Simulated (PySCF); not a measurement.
C₂H₃BF₂O, SMILES O1C[C@H](B1F)F.

Coordinates come from a B3LYP-D3(BJ)/def2-SVP optimisation. The structure was generated by enumeration; whether it is a known compound was not checked.

Two levels are set side by side: TDA-PBE/def2-SVPD (PySCF) and TDA-CAM-B3LYP/def2-SVPD (PySCF). Vertical, same geometry. The lowest singlet is HOMO→LUMO 98 % with PBE and HOMO→LUMO 87 % with the other functional; states are paired by order. Differences are taken from unrounded values.

```
quantity                              TDA-CAM-B3LYP
------------------------------------  -------------
lowest singlet excitation (eV)                 7.03
lowest triplet excitation (TDA) (eV)           6.20
```

Task: What does TDA-PBE give, and how far is it from TDA-CAM-B3LYP? (An estimate is asked for; the answer gives what the named calculation found.)

Result: 
```tsv
quantity	TDA-PBE	TDA-PBE minus TDA-CAM-B3LYP
lowest singlet excitation (eV)	6.21	-0.82
lowest triplet excitation (TDA) (eV)	5.44	-0.75
```

A lower first singlet is the usual sign of a functional without exact exchange. Differences between two approximate levels are no errors against the true value.

Rough cost on one machine, each run with all the roots and properties that it gave: TDA-CAM-B3LYP against TDA-PBE about 5 times.
